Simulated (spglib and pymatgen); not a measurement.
This cell was written in a non-standard basis with a shifted origin.

```
Cs2Sn3(SbS5)2
1.0
    0.90455    13.79491    10.57114
   -6.28989     0.00000    10.57114
   -6.28989   -13.79491    10.57114
Cs S Sb Sn
4 20 4 6
Direct
  0.35750   0.87740   0.32468
  0.27910   0.39340   0.57628
  0.35750   0.54740   0.15468
  0.27910   0.72340   0.74628
  0.74710   0.77140   0.07008
  0.75030   0.72560   0.48478
  0.32550   0.26440   0.01758
  0.41770   0.72810   0.22038
  0.21890   0.54270   0.68058
  0.88630   0.54520   0.41618
  0.88950   0.49940   0.83088
  0.31110   0.88660   0.50318
  0.75030   0.93020   0.78018
  0.32550   0.38420   0.39778
  0.88950   0.11780   0.71248
  0.74020   0.45150   0.34368
  0.41770   0.06910   0.37938
  0.74710   0.15300   0.18848
  0.21890   0.20170   0.52158
  0.89640   0.81930   0.55728
  0.74020   0.39410   0.90108
  0.88630   0.34060   0.12078
  0.31110   0.00640   0.88338
  0.89640   0.87670   0.99988
  0.80960   0.39130   0.79988
  0.82700   0.16330   0.31728
  0.80960   0.10750   0.58368
  0.82700   0.87950   0.10108
  0.31830   0.13540   0.95048
  0.92500   0.62720   0.50388
  0.92500   0.52060   0.11048
  0.71160   0.75020   0.79048
  0.71160   0.64360   0.39708
  0.31830   0.13540   0.45048
```

Question: Determine the space group and list the independent atoms.

Answer: Monoclinic, point group 2/m, Pearson symbol mP34; the primitive cell holds 34 atoms. Sites, in one of the equivalent choices of origin:

Space group P2₁/c (No. 14); a = 7.1944 Å, b = 13.7949 Å, c = 12.3009 Å, α = γ = 90.00°, β = 120.75°

```tsv
atom	site	symmetry	x	y	z
Cs	4e	1	0.5392	0.3350	0.1554
Sn	2b	-1	0.5000	0.5000	0.5000
Sn	4e	1	0.1067	0.5533	0.1519
Sb	4e	1	0.0087	0.6419	0.4034
S	4e	1	0.4006	0.8295	0.0380
S	4e	1	0.0781	0.4713	0.3688
S	4e	1	0.5072	0.0599	0.2033
S	4e	1	0.0712	0.1908	0.3156
S	4e	1	0.9320	0.3977	0.0565
```

Structure: Materials Project mp-1195304, relaxed with DFT. (spglib and pymatgen; tolerance 0.01 Å.)
